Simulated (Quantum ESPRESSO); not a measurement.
Na in K$_{3}$IO: quadrupolar couplings

Host, cell and atoms relaxed with PBE and no dispersion term (field gradients by the PAW reconstruction of the field gradient on a scalar-relativistic PBE ground state (a modified build of Quantum ESPRESSO, JTH datasets), 22.5 Ha, k-mesh 4×4×4 through Γ):

| site | site symmetry | Vzz (10²¹ V/m²) | η_Q | ∣C_Q∣ (MHz) |
|---|---|---|---|---|
| K (atoms 1, 2, 3) | 4/mmm | -7.78 | 0.00 | 11.0 (³⁹K) |
| I (atom 4) | m-3m | 0 | – | 0 (¹²⁷I) |
| O (atom 5) | m-3m | 0 | – | 0 (¹⁷O) |

Its cell: a = b = c = 5.3822 Å, α = β = γ = 90.00°.

Changed cell (atom 1 is the new one; 30 Ha, k-mesh 4×4×4 through Γ):

```
K2NaIO
1.0
    4.64768     0.00000     0.00000
    0.00000     5.48609     0.00000
    0.00000     0.00000     5.48609
Na K I O
1 2 1 1
Cartesian
  2.32384   0.00000   0.00000
  0.00000   2.74304   0.00000
  0.00000   0.00000   2.74304
  2.32384   2.74304   2.74304
  0.00000   0.00000   0.00000
```
The cell was made here from a computed Materials Project entry: one of 3 K replaced by Na, cell and atoms relaxed (PBE without dispersion, pw.x of Quantum ESPRESSO, symmetry kept). The parent is K3IO in Pm-3m; whether this form has been observed was not checked. The swapped cell is a model, not a known phase. Stability against distortions was not tested.

Quadrupole moments taken as inputs (sizes, barn, from the tables of PySCF and pymatgen): ³⁹K 0.0585, ¹²⁷I 0.696, ¹⁷O 0.0256, ²³Na 0.104.

Convention: |Vzz| is the largest principal value, η_Q = (Vxx − Vyy)/Vzz, |C_Q| = |eQVzz/h|. Cores are frozen. Against all-electron runs on small test molecules, this scheme's |Vzz| missed by +10 % on K, −2 to +6 % on O. Na, I had no test against all-electron runs. Spin–orbit coupling is left out, a limit on I. The structure is static (0 K, no zero-point motion).

Task: What do the sites of the changed cell show?

Result: 
| site | distance to atom 1 (Å) | Vzz (10²¹ V/m²) | η_Q | ∣C_Q∣ (MHz) |
|---|---|---|---|---|
| Na (atom 1) | – | -4.51 | 0.00 | 11.3 |
| K (atoms 2, 3) | 3.60 | -6.07 | 0.17 | 8.59 |
| I (atom 4) | 3.88 | -5.06 | 0.00 | 85.2 |
| O (atom 5) | 2.32 | 2.99 | 0.00 | 1.85 |
The swap repeats in every cell, so this is an ordered compound and not a dilute impurity.
